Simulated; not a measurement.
# Se on Pt(100): change of the work function

Aim: the work function of Pt(100) at several coverages of Se (hollow site), and the dipole that each adsorbate carries.

Program: an electronic-structure code. Level of theory: plane-wave DFT, PBE, built-in PAW. Results are calculated unless marked as measured.

Report form: the programs' logs are mostly left out.

## Step 1: Starting point

The cell holds 4 atoms: 4 Pt. Its edges and angles: a = 2.772 Å, b = 2.772 Å, c = 23.880 Å, α = 90.0°, β = 90.0°, γ = 90.0°. Vacuum lies along c.

## Step 2: The clean slab

The bare slab comes first, as the zero from which every change is counted. The two lowest layers are held at bulk places and the upper ones relax. The dipole correction removes the false field that a one-sided slab makes across the periodic vacuum, so each face gets a flat vacuum level of its own.

File input.yaml:

```yaml
crystal:
  lattice:
    - [2.7718585823, 0.0, 0.0]
    - [0.0, 2.7718585823, 0.0]
    - [0.0, 0.0, 23.88]
  atoms:
    - { symbol: Pt, position: [0.5, 0.5, 0.3768844221] }
    - { symbol: Pt, position: [0.0, 0.0, 0.458961474] }
    - { symbol: Pt, position: [0.5, 0.5, 0.541038526] }
    - { symbol: Pt, position: [0.0, 0.0, 0.6231155779] }
kpoints:
  mp_grid: { grid: [12, 12, 1] }
hamiltonian:
  xc: pbe
scf:
  occupations: { method: fermi_dirac, width: 0.1 }
  convergence: { dr2_threshold: 1.0e-08 }
efield:
  axis: 3
  dipole_correction: true
  ramp_position: 0.97
  ramp_width: 0.06
relax:
  f_tol: 0.02
  max_steps: 60
  constraints: [{ sites: [0, 1] }]
output:
  write_potential: true
  write_density: true
  volumetric_format: npy
```

Started as:

```
> dft run input.yaml --threads 4 --pin off --max-ram 16384MiB --backend cpu --events-out ev --progress --plain --runs-dir out
```

Elapsed: 25 s, on 4 threads of Arm Neoverse V1, shared host; peak memory 0.52 GiB; 93 s of CPU time.

Step by step:

```
step  energy less that of the first step (eV)  largest force component (eV/Å)
   1                                   0.0000                          0.2113
   2                                   0.0000                          0.1645
   3                                  -0.0077                          0.0265
   4                                  -0.0078                          0.0008
```

The run keeps the 8 symmetry operations that it works with, so distortions that break them were not tested.

The atoms that moved most (Å):

```
atom     dx     dy     dz  length
 Pt4  0.000  0.000  0.058   0.058
 Pt3  0.000  0.000  0.045   0.045
```

Numbers from this step:

* energy at zero smearing: -50090.3311 eV
* work function, upper face: 5.655 eV
* dipole along the normal: -1.31e-4 e·Å

Running mean over 1.96 Å of the planar mean; the ramp of the sawtooth is left out. The electron's electrostatic potential energy less the Fermi level by z:

z (Å), electron's electrostatic potential energy less the Fermi level (eV) and a bar from the least value:
```
      3.0        5.7 ##############################
      3.5        5.7 ##############################
      4.0        5.7 ##############################
      4.5        5.7 ##############################
      5.0        5.6 ##############################
      5.5        5.6 ##############################
      6.0        5.6 ##############################
      6.5        5.5 ##############################
      7.0        5.0 #############################
      7.5        2.6 #########################
      8.0       -3.0 ###############
      8.5       -8.8 ######
      9.0      -11.3 #
      9.5      -11.8 #
     10.0      -12.0 
     10.5      -12.1 
     11.0      -12.1 
     11.5      -11.9 
     12.0      -11.7 #
     12.5      -11.9 
     13.0      -12.1 
     13.5      -12.0 
     14.0      -11.8 #
     14.5      -11.7 #
     15.0      -11.1 ##
     15.5       -8.2 #######
     16.0       -2.2 #################
     16.5        3.1 ##########################
     17.0        5.1 #############################
     17.5        5.5 ##############################
     18.0        5.6 ##############################
     18.5        5.6 ##############################
     19.0        5.7 ##############################
     19.5        5.7 ##############################
     20.0        5.7 ##############################
     20.5        5.7 ##############################
```

The relaxation took 4 steps and lowered the energy by 0.0078 eV; the largest force on the free atoms ends at 8.2e-4 eV/Å.

The work function of the upper face is 5.66 eV.

## Step 3: Adsorbate added, k-mesh 4×4×1, coverage 0.111 ML

System of this step: Se/Pt(100). The cell holds 37 atoms: 36 Pt and 1 Se. Cell: a = 8.316 Å, b = 8.316 Å, c = 25.702 Å, α = 90.0°, β = 90.0°, γ = 90.0°. Vacuum lies along c.

The clean slab as it ended is repeated in the plane and the adsorbate is set on one face; the cell's size fixes the coverage, and the k-mesh shrinks with it to keep the sampling density about even. Adsorbate and upper layers relax, since the dipole depends on the height.

File input.yaml:

```yaml
crystal:
  lattice:
    - [8.3155757469, 0.0, 0.0]
    - [0.0, 8.3155757469, 0.0]
    - [0.0, 0.0, 25.7023289771]
  atoms:
    - { symbol: Pt, position: [0.1666666667, 0.1666666667, 0.3501628202] }
    - { symbol: Pt, position: [0.0, 0.0, 0.426420501] }
    - { symbol: Pt, position: [0.1666666667, 0.1666666667, 0.5044312626] }
    - { symbol: Pt, position: [0.0, 0.0, 0.581211683] }
    - { symbol: Pt, position: [0.1666666667, 0.5, 0.3501628202] }
    - { symbol: Pt, position: [0.0, 0.3333333333, 0.426420501] }
    - { symbol: Pt, position: [0.1666666667, 0.5, 0.5044312626] }
    - { symbol: Pt, position: [0.0, 0.3333333333, 0.581211683] }
[... 25 atom lines left out ...]
    - { symbol: Pt, position: [0.6666666667, 0.6666666667, 0.426420501] }
    - { symbol: Pt, position: [0.8333333333, 0.8333333333, 0.5044312626] }
    - { symbol: Pt, position: [0.6666666667, 0.6666666667, 0.581211683] }
    - { symbol: Se, position: [0.1666666667, 0.1666666667, 0.6498371798] }
kpoints:
  mp_grid: { grid: [4, 4, 1] }
hamiltonian:
  xc: pbe
scf:
  occupations: { method: fermi_dirac, width: 0.1 }
  convergence: { dr2_threshold: 1.0e-08 }
efield:
  axis: 3
  dipole_correction: true
  ramp_position: 0.97
  ramp_width: 0.06
relax:
  f_tol: 0.02
  max_steps: 60
  constraints:
    - { sites: [0, 1, 4, 5, 8, 9, 12, 13, 16, 17, 20, 21, 24, 25, 28, 29, 32, 33] }
output:
  write_potential: true
  write_density: true
  volumetric_format: npy
```

Wall time 14 min (4 threads); peak memory 12 GiB.

Step by step:

```
step  energy less that of the first step (eV)  largest force component (eV/Å)
   1                                   0.0000                          1.9882
   2                                  -0.4233                          0.4870
   3                                  -0.4423                          0.0763
   4                                  -0.4431                          0.0069
```

The run keeps the 8 symmetry operations that it works with, so distortions that break them were not tested.

The atoms that moved most (Å):

```
atom      dx      dy      dz  length
Se37   0.000   0.000  -0.235   0.235
 Pt4  -0.049  -0.049   0.086   0.110
Pt16   0.049  -0.049   0.086   0.110
 Pt8  -0.049   0.049   0.086   0.110
Pt20   0.049   0.049   0.086   0.110
Pt19  -0.007  -0.007   0.015   0.018
Pt31   0.007  -0.007   0.015   0.018
Pt23  -0.007   0.007   0.015   0.018
```

The relaxed structure:

```xyz
37
Lattice="8.3156 0.0000 0.0000 0.0000 8.3156 0.0000 0.0000 0.0000 25.7023" Properties=species:S:1:pos:R:3
Pt    1.3859    1.3859    9.0000
Pt    0.0000    0.0000   10.9600
Pt    1.3859    1.3859   12.9581
Pt   -0.0485   -0.0485   15.0249
Pt    1.3859    4.1578    9.0000
Pt    0.0000    2.7719   10.9600
Pt    1.3859    4.1515   12.9680
Pt   -0.0485    2.8204   15.0249
Pt    1.3859    6.9296    9.0000
Pt    0.0000    5.5437   10.9600
Pt    1.3859    6.9360   12.9680
Pt   -0.0026    5.5437   14.9466
Pt    4.1578    1.3859    9.0000
Pt    2.7719    0.0000   10.9600
Pt    4.1515    1.3859   12.9680
Pt    2.8204   -0.0485   15.0249
Pt    4.1578    4.1578    9.0000
Pt    2.7719    2.7719   10.9600
Pt    4.1505    4.1505   12.9803
Pt    2.8204    2.8204   15.0249
Pt    4.1578    6.9296    9.0000
Pt    2.7719    5.5437   10.9600
Pt    4.1505    6.9370   12.9803
Pt    2.7744    5.5437   14.9466
Pt    6.9296    1.3859    9.0000
Pt    5.5437    0.0000   10.9600
Pt    6.9360    1.3859   12.9680
Pt    5.5437   -0.0026   14.9466
Pt    6.9296    4.1578    9.0000
Pt    5.5437    2.7719   10.9600
Pt    6.9370    4.1505   12.9803
Pt    5.5437    2.7744   14.9466
Pt    6.9296    6.9296    9.0000
Pt    5.5437    5.5437   10.9600
Pt    6.9370    6.9370   12.9803
Pt    5.5437    5.5437   14.9550
Se    1.3859    1.3859   16.4669
```

This step gave:

- energy at zero smearing: -456284.6411 eV
- work function, upper face: 5.320 eV
- work function, lower face: 5.663 eV
- dipole along the normal: 0.1312 e·Å
- step between the vacuum levels: -0.3433 eV

Running mean over 1.96 Å of the planar mean; the ramp of the sawtooth is left out. The electron's electrostatic potential energy less the Fermi level by z:

z (Å), electron's electrostatic potential energy less the Fermi level (eV) and a bar from the least value:
```
        3        5.7 ##############################
        4        5.7 ##############################
        5        5.7 ##############################
        6        5.6 ##############################
        7        5.0 #############################
        8       -3.0 ###############
        9      -11.3 #
       10      -12.0 
       11      -12.1 
       12      -11.6 #
       13      -12.0 
       14      -11.4 #
       15      -11.5 #
       16       -3.8 ##############
       17        3.9 ###########################
       18        5.1 #############################
       19        5.3 #############################
       20        5.3 #############################
       21        5.3 #############################
       22        5.3 #############################
```

The relaxation took 4 steps and lowered the energy by 0.44 eV; the largest force on the free atoms ends at 0.0069 eV/Å.

The covered face has 5.32 eV, -0.34 eV against the clean one; the bare back face has moved by +0.01 eV, a measure of how thin the slab is.

## Step 4: Adsorbate added, k-mesh 6×6×1, coverage 0.25 ML

System of this step: Se/Pt(100). The cell holds 17 atoms: 16 Pt and 1 Se. Its edges and angles: a = 5.544 Å, b = 5.544 Å, c = 25.702 Å, α = 90.0°, β = 90.0°, γ = 90.0°. Vacuum lies along c.

Another coverage, to see how the dipoles act on each other as their distance changes.

File input.yaml:

```yaml
crystal:
  lattice:
    - [5.5437171646, 0.0, 0.0]
    - [0.0, 5.5437171646, 0.0]
    - [0.0, 0.0, 25.7023289771]
  atoms:
    - { symbol: Pt, position: [0.25, 0.25, 0.3501628202] }
    - { symbol: Pt, position: [0.0, 0.0, 0.426420501] }
    - { symbol: Pt, position: [0.25, 0.25, 0.5044312626] }
    - { symbol: Pt, position: [0.0, 0.0, 0.581211683] }
    - { symbol: Pt, position: [0.25, 0.75, 0.3501628202] }
    - { symbol: Pt, position: [0.0, 0.5, 0.426420501] }
    - { symbol: Pt, position: [0.25, 0.75, 0.5044312626] }
    - { symbol: Pt, position: [0.0, 0.5, 0.581211683] }
    - { symbol: Pt, position: [0.75, 0.25, 0.3501628202] }
    - { symbol: Pt, position: [0.5, 0.0, 0.426420501] }
    - { symbol: Pt, position: [0.75, 0.25, 0.5044312626] }
    - { symbol: Pt, position: [0.5, 0.0, 0.581211683] }
    - { symbol: Pt, position: [0.75, 0.75, 0.3501628202] }
    - { symbol: Pt, position: [0.5, 0.5, 0.426420501] }
    - { symbol: Pt, position: [0.75, 0.75, 0.5044312626] }
    - { symbol: Pt, position: [0.5, 0.5, 0.581211683] }
    - { symbol: Se, position: [0.25, 0.25, 0.6498371798] }
kpoints:
  mp_grid: { grid: [6, 6, 1] }
hamiltonian:
  xc: pbe
scf:
  occupations: { method: fermi_dirac, width: 0.1 }
  convergence: { dr2_threshold: 1.0e-08 }
efield:
  axis: 3
  dipole_correction: true
  ramp_position: 0.97
  ramp_width: 0.06
relax:
  f_tol: 0.02
  max_steps: 60
  constraints: [{ sites: [0, 1, 4, 5, 8, 9, 12, 13] }]
output:
  dos: { projected: true, e_range: [-8, 4] }
  write_potential: true
  write_density: true
  volumetric_format: npy
  elf: true
```

The job ended after 3.4 min (4 threads; peak memory 3.6 GiB; 13 min of CPU time).

The steps of the relaxation:

```
step  energy less that of the first step (eV)  largest force component (eV/Å)
   1                                   0.0000                          2.0046
   2                                  -0.4184                          0.2443
   3                                  -0.4266                          0.0490
   4                                  -0.4269                          0.0035
```

Forces are held to the 8 operations that the run works with; a distortion that breaks them can't arise in this run.

The atoms that moved most (Å):

```
atom      dx      dy      dz  length
Se17   0.000   0.000  -0.196   0.196
Pt16   0.028   0.028   0.092   0.100
Pt12   0.028  -0.028   0.092   0.100
 Pt8  -0.028   0.028   0.092   0.100
 Pt4  -0.028  -0.028   0.092   0.100
Pt15   0.000   0.000   0.090   0.090
 Pt3   0.000   0.000  -0.026   0.026
```

Final coordinates:

```
Pt Se
1.0
     5.54372    0.00000    0.00000
     0.00000    5.54372    0.00000
     0.00000    0.00000   25.70233
Pt Se
16 1
Direct
  0.25000 0.25000 0.35016
  0.00000 0.00000 0.42642
  0.25000 0.25000 0.50341
  0.99495 0.99495 0.58478
  0.25000 0.75000 0.35016
  0.00000 0.50000 0.42642
  0.25000 0.75000 0.50438
  0.99495 0.50505 0.58478
  0.75000 0.25000 0.35016
  0.50000 0.00000 0.42642
  0.75000 0.25000 0.50438
  0.50505 0.99495 0.58478
  0.75000 0.75000 0.35016
  0.50000 0.50000 0.42642
  0.75000 0.75000 0.50793
  0.50505 0.50505 0.58478
  0.25000 0.25000 0.64219
```

Numbers from this step:

| Item | Value |
| --- | --- |
| energy at zero smearing | -205832.9798 eV |
| work function, upper face | 4.916 eV |
| work function, lower face | 5.676 eV |
| dipole along the normal | 0.1292 e·Å |
| step between the vacuum levels | -0.7605 eV |

The density of states has structure finer than the step of the table below, so its rows give means over 0.25 eV, whole bins alone (the curve runs from -8 to 1.98 eV). Peaks (eV: height): -4.720: 47.2, -3.370: 41.6, -3.310: 53.2, -3.190: 56.9, -2.980: 62.6, -2.710: 49.6, -2.110: 46.4.

Density of states against energy, zero at the Fermi level; means over each step:

```
energy (eV)  density of states (states/eV a cell)
      -7.75                                  1.32
      -7.50                                  2.85
      -7.25                                  3.78
      -7.00                                  4.68
      -6.75                                  7.84
      -6.50                                  9.79
      -6.25                                  16.5
      -6.00                                  19.2
      -5.75                                  23.6
      -5.50                                  21.5
      -5.25                                  16.9
      -5.00                                  16.3
      -4.75                                  28.5
      -4.50                                  18.1
      -4.25                                  23.0
      -4.00                                  25.2
      -3.75                                  25.4
      -3.50                                  23.4
      -3.25                                  41.5
      -3.00                                  27.4
      -2.75                                  22.7
      -2.50                                  21.3
      -2.25                                  30.0
      -2.00                                  27.5
      -1.75                                  24.1
      -1.50                                  25.4
      -1.25                                  29.5
      -1.00                                  27.3
      -0.75                                  28.6
      -0.50                                  27.0
      -0.25                                  21.3
       0.00                                  30.1
       0.25                                  16.7
       0.50                                  9.44
       0.75                                  7.65
       1.00                                  6.66
       1.25                                  3.33
       1.50                                  5.54
       1.75                                  5.70
```

Projected DOS per atom over height of the atomic layer and energy from the Fermi level. Layers: Pt4 Pt4 Pt4 Pt4 Se from below.

Values in states/eV, 22 rows by 5 columns, each cell a mean:
```
0.26 0.27 0.26 0.29 0.47
0.18 0.16 0.16 0.21 0.31
0.47 0.33 0.32 0.45 0.67
0.71 0.70 0.77 0.71 0.64
1.80 1.87 1.62 0.99 0.40
1.98 1.69 1.48 1.43 0.30
2.28 1.24 1.38 1.82 0.33
2.05 1.10 1.41 1.98 0.33
1.81 1.18 1.21 1.77 0.38
2.37 1.00 1.35 1.90 0.39
1.53 1.11 1.12 1.70 0.57
2.07 2.22 2.07 1.92 0.73
1.12 1.23 1.52 1.50 0.63
1.28 1.53 1.71 1.41 0.67
1.01 1.23 1.41 1.45 0.89
0.89 1.28 1.07 0.97 0.65
0.97 1.95 1.37 0.85 0.85
0.73 1.71 1.52 0.93 1.27
0.28 0.86 0.92 0.60 0.68
0.19 0.50 0.49 0.35 0.33
0.12 0.25 0.27 0.20 0.17
0.03 0.13 0.13 0.05 0.03
```
Columns: height of the atomic layer (Å) from 9 to 16.5 (not evenly spaced); rows upwards: energy from the Fermi level (eV) from -7.96 to 1.95.

Valence density in the ca plane at fractional y = 0.250, with atoms of Pt and Se within 0.2 Å of it. It is the smooth field of the valence electrons, not physical close to the nuclei.

Ten steps, logarithmic in the rise over the least value, from '0' (0 e/Å³) to '9' (29 e/Å³), each cell a mean:
```
00122211111111221111111000000000000000000000
01355421111123553211110000000000000000000000
02577631101136775311000000000000000000000000
13677741100136776310000000000000000000000000
02577631101135775311000000000000000000000000
01345421111123553211110000000000000000000000
00122111111111221111111000000000000000000000
00111111111111111111111111000000000000000000
01233211111112332111112222100000000000000000
02466531111125664211112465310000000000000000
13677641101136776310113798420000000000000000
13677641101136776310113798420000000000000000
02466521111125664211112465210000000000000000
01233211111112332111111222100000000000000000
00111111111111111111111111000000000000000000
```
Columns run along c (16.0 Å, from fractional 0.30 to 0.92 of the cell), rows up along a (5.5 Å). Atoms in or near the plane, at fractional coordinates: Pt at (0.35, 0.25), Pt at (0.50, 0.25), Pt at (0.35, 0.75), Pt at (0.50, 0.75), Se at (0.64, 0.25).

ELF in the ca plane at fractional y = 0.250, with atoms of Pt and Se within 0.2 Å of it. It is the smooth field of the valence electrons, not physical close to the nuclei.

Ten even steps from '0' (0.00) to '9' (0.89), each cell a mean:
```
22333222222222332222322221110000000000000000
23455432222224554222222110000000000000000000
24677642111236776322111100000000000000000000
34677752111247777421111000000000000000000000
24677642111236776322111100000000000000000000
23455432222224553222222110000000000000000000
22333222222222332222322222110000000000000000
22333222232222332222223455543100000000000000
22333322222223333222235778886420000000000000
23566532212235665321246768998631000000000000
34677742111247776421146425999741000000000000
34677742111247776421146426999741000000000000
23566532212235664321246768998631000000000000
22333322222223332222235778886410000000000000
22333222232222332222223455543100000000000000
```
Columns run along c (16.0 Å, from fractional 0.30 to 0.92 of the cell), rows up along a (5.5 Å). Atoms in or near the plane, at fractional coordinates: Pt at (0.35, 0.25), Pt at (0.50, 0.25), Pt at (0.35, 0.75), Pt at (0.50, 0.75), Se at (0.64, 0.25).

Electrostatic potential energy in the ca plane at fractional y = 0.250, with atoms of Pt and Se within 0.2 Å of it. With pseudopotentials it is smooth inside the atoms' cores, unlike the true potential.

Ten even steps from '0' (-69 eV) to '9' (9 eV), each cell a mean:
```
99988899999998889999999999999999999999999999
99744689999986446899999999999999999999999999
98300279999972003799999999999999999999999999
97200169999961001699999999999999999999999999
98300279999972003799999999999999999999999999
99744689999986446899999999999999999999999999
99988899999999889999999999999999999999999999
99999999999999999999999999999999999999999999
99876799999998668999998777899999999999999999
98521379999984114899997676799999999999999999
97200169999961002799986788689999999999999999
97200169999961002799986787689999999999999999
98521479999984125899997676799999999999999999
99876899999998678999998877899999999999999999
99999999999999999999999999999999999999999999
```
Columns run along c (16.0 Å, from fractional 0.30 to 0.92 of the cell; values clipped at the 3rd and 97th percentile), rows up along a (5.5 Å). Atoms in or near the plane, at fractional coordinates: Pt at (0.35, 0.25), Pt at (0.50, 0.25), Pt at (0.35, 0.75), Pt at (0.50, 0.75), Se at (0.64, 0.25).

The relaxation took 4 steps and lowered the energy by 0.43 eV; the largest force on the free atoms ends at 0.0035 eV/Å.

By hand: a sheet of dipoles makes a step −p/(ε₀A) in the electron's potential. With e/ε₀ = 180.95 V·Å, p = 0.1292 e·Å and A = 30.73 Å², that is −180.95 × (0.1292) / 30.73 = -0.761 eV, and the two vacuum levels of the run differ by -0.761 eV.

The covered face has 4.92 eV, -0.74 eV against the clean one; the bare back face has moved by +0.02 eV, a measure of how thin the slab is.

(Continued in part 2 of 2.)

[Logs are printed without paths, hosts, clocks, repeated set-up lines and the standing remarks that a program may print on its own settings, such as how far it seeks lower states.]

[Hosts, paths, dates, database ids (printed as entryN), source tags and the programs' standing remarks are cut or masked in the printed files.]

[Maps of the electrostatic potential energy from the program leave out the sawtooth potential of an applied field or a dipole correction, so their vacuum need not be flat; planar profiles and work functions include it.]
